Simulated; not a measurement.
Input and output of a self-consistent single point for KCl (Cm, 2 atoms in the cell) (unnamed code).

Method: HSE06, default PAW files made with PBE (plane waves; the unnamed code).

```
CELL_PARAMETERS angstrom
      0.00000     3.14187     3.14187
      3.14187     0.00000     3.14187
      3.14187     3.14187     0.00000
ATOMIC_POSITIONS crystal
  K  0.99766 0.99609 0.00316
  Cl 0.50234 0.50391 0.49684
```

Reference input (self-consistent single point, DFT, HSE06, plane waves, default PAW files made with PBE): basis.ecutwfc = 420 eV; kpoints.mp_grid.grid = 5 5 5; kpoints.mp_grid.shift = 0.5 0.5 0.5; hamiltonian.xc = hse06; hamiltonian.pseudopotentials = {kind: paw} (the program's default PAW files); scf.occupations.method = fixed. This run's input differs from it in these lines:

```diff
@@ -12,3 +12,3 @@
   mp_grid:
-    grid: [5, 5, 5]
+    grid: [7, 7, 7]
     shift: [0.5, 0.5, 0.5]
```

Output, abridged:

```
   [... inner SCF lines left out ...]
SCF 1 stopped early in 2 iterations: F = -2621.216246 eV  dr2 = 9.91e-6
Functional: x = pbe(κ = 0.804, μ = 0.2195149727645171) + 0.25 (exact − pbe) at short range (hse, ω = 0.20786987370883472 Å⁻¹), c = pbe(β = 0.06672455060314922); HSE06 as pw.x's `hse` composes it (authors' and Libxc's form: `xc: wpbeh`)
Exchange kernel: α = 0.2500, screened, ω = 0.2079 Å⁻¹, Wigner–Seitz truncation, v(0) = 1046.9299 eV·Å³, q-mesh 7×7×7, nearest image of the exchange supercell L = 31.10 Å, pair-density grid 18×18×18, without the augmentation charges, whose exchange [...]
SCF 2 converged in 6 iterations: F = -2622.886582 eV  dr2 = 2.00e-8
hybrid outer 1: dexx = +1.761e-3 eV, tail = 3.50e-6 eV
Exchange kernel: α = 0.2500, screened, ω = 0.2079 Å⁻¹, Wigner–Seitz truncation, v(0) = 1046.9299 eV·Å³, q-mesh 7×7×7, nearest image of the exchange supercell L = 31.10 Å, pair-density grid 18×18×18, without the augmentation charges, whose exchange [...]
SCF 3 converged in 3 iterations: F = -2622.886595 eV  dr2 = 7.75e-10
hybrid outer 2: dexx = +5.477e-8 eV, tail = 3.90e-9 eV, Δε = 1.56e-3 eV (about 5.24e-5 eV left of the loop's levels), ΔF = 6.39e-4 eV/Å (tail 2.34e-4)
solve of the band table under the exchange operator …
the search or the solves at the SCF's close seem to have found levels that the self-consistency loop had missed (the run counts 3) …
hybrid SCF converged: 2 outer / 9 inner (+2 warm-up), last move |dexx| = 5.48e-8 eV, tail = 3.90e-9 eV
   [... lines left out ...]
Free energy (F): -2622.886595 eV
Fermi energy:    -0.122131 eV
   [... lines left out ...]
  atom   2  Cl    -0.00636999     0.00701626    -0.05347136
--- Stress (GPa, compression-positive) ---
        0.535625       0.000139      -0.001160
        0.000139       0.535738       0.001266
       -0.001160       0.001266       0.576752
  P = ⅓ Tr σ = 0.5494 GPa (5.494 kbar)
  The stress holds the Pulay correction. Without it, at fixed plane waves, as pw.x and ABINIT print it: P = 0.5458 GPa
```

The run converged, with 11 iterations in all over 3 SCF loops. Against the reference run the free energy hardly moves (within 1 meV/atom), the pressure stays at 0.55 GPa, the largest force stays at 0.054 eV/Å and the gap on the mesh goes from 6.800 to 6.663 eV.

The starting cell comes from a database of computed structures (which also holds hypothetical and non-ambient phases and stackings), without a prior relaxation at this level. Its atoms were displaced at random from the sites of space group no. 225. The unnamed code's pressure includes its estimate of the finite-basis (Pulay) stress. The shifted mesh does not hold Γ, so a gap read on it misses any band edge there.

Cost on one core of a shared machine: roughly 5 min.

Keys are those of the unnamed code.
